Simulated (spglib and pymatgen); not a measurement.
# ScCd₇ structure problem

```cif
data_Cd28Sc4
_chemical_formula_sum 'Sc4 Cd28'
_space_group_name_H-M_alt 'Cmcm'
_space_group_IT_number 63
_space_group_name_Hall '-C 2c 2'
_cell_length_a 7.32524
_cell_length_b 10.09848
_cell_length_c 9.31749
_cell_angle_alpha 90.000
_cell_angle_beta 90.000
_cell_angle_gamma 90.000
loop_
_atom_site_label
_atom_site_type_symbol
_atom_site_symmetry_multiplicity
_atom_site_Wyckoff_symbol
_atom_site_fract_x
_atom_site_fract_y
_atom_site_fract_z
_atom_site_occupancy
Sc1 Sc 4 c 0.00000 0.47852 0.25000 1
Cd1 Cd 8 g 0.20191 0.19910 0.25000 1
Cd2 Cd 8 f 0.00000 0.70885 0.01787 1
Cd3 Cd 8 e 0.20984 0.00000 0.00000 1
Cd4 Cd 4 c 0.00000 0.08716 0.75000 1
```

Problem. List the strongest reflections for Co Kα radiation (λ = 1.79026 Å).

Solution. Simulated powder pattern, Co Kα, λ = 1.79026 Å (kinematic, ideal powder, no thermal factors, no anomalous dispersion; the 30 strongest lines at most, above 1 %, up to 2θ = 90°):

| 2θ (°) | I/Imax (%) | hkl |
|---|---|---|
| 17.37 | 5.5 | (110) |
| 28.29 | 3.8 | (112) |
| 30.31 | 4.3 | (022) |
| 35.15 | 4.6 | (220) |
| 35.88 | 5.1 | (131) |
| 36.94 | 16 | (221) |
| 40.99 | 26 | (132) |
| 41.53 | 9.2 | (040) |
| 41.94 | 100 | (222) |
| 43.10 | 14 | (041) |
| 44.32 | 5.0 | (310) |
| 45.20 | 33 | (004) |
| 45.81 | 12 | (311) |
| 47.57 | 7.9 | (042) |
| 48.50 | 5.8 | (133) |
| 49.34 | 11 | (223) |
| 50.08 | 6.5 | (312) |
| 54.38 | 4.1 | (043) |
| 58.52 | 7.9 | (400) |
| 63.05 | 5.0 | (044) |
| 70.22 | 13 | (350) |
| 71.65 | 3.1 | (260) |
| 73.32 | 4.5 | (045) |
| 75.28 | 5.1 | (315) |
| 76.89 | 6.5 | (404) |
| 81.19 | 13 | (226) |
| 82.74 | 6.6 | (172) |
| 87.53 | 14 | (354) |
| 87.82 | 11 | (532) |
| 88.88 | 3.7 | (264) |

The structure is the DFT-relaxed one (GGA, GGA+U or r2SCAN) of Materials Project entry mp-31502. Analysis: spglib and pymatgen, 0.01 Å.
